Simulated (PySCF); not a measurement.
Gas-phase reaction: SnCl4 + 2 ClF ⇌ SnF2 + 3 Cl2

Computed with PySCF and rigid-rotor harmonic-oscillator thermochemistry at 1 bar. † marks an energy on the PBE0/def2-TZVP geometry and frequencies; other levels use their own. CCSD(T) freezes the core. All species are closed-shell singlets. B3LYP is the form with VWN-RPA correlation. Sn: scalar-relativistic def2 core potential, no spin-orbit coupling. CCSD(T) isn't extrapolated to the basis-set limit; its ΔH°(298 K) is 132.8 kJ in def2-SVP and 95.4 kJ in def2-TZVPP. The harmonic model lacks anharmonicity and excited electronic states, which grow with temperature; levels with a mode under 35 cm⁻¹ are left out. Soft modes under 120 cm⁻¹ make the harmonic entropy rough for SnCl4.

| level | ΔE electronic, kJ | ΔH°(298 K), kJ | ΔS°(298 K), J/K | ΔG°(1000 K), kJ |
|---|---|---|---|---|
| B3LYP/def2-TZVP† | 45 | 40 | 147 | -101 |
| BLYP/def2-TZVP† | 16 | 11 | 147 | -130 |
| CCSD(T)/def2-TZVPP† | 100 | 95 | 147 | -46 |
| M06-2X/def2-TZVP† | 104 | 100 | 147 | -41 |
| PBE/def2-TZVP† | 52 | 48 | 147 | -94 |
| PBE0/def2-QZVP† | 77 | 72 | 147 | -69 |
| PBE0/def2-TZVP | 83 | 78 | 147 | -63 |
ΔH° is lowest at BLYP/def2-TZVP† and highest at M06-2X/def2-TZVP†. No reference value is set beside these.
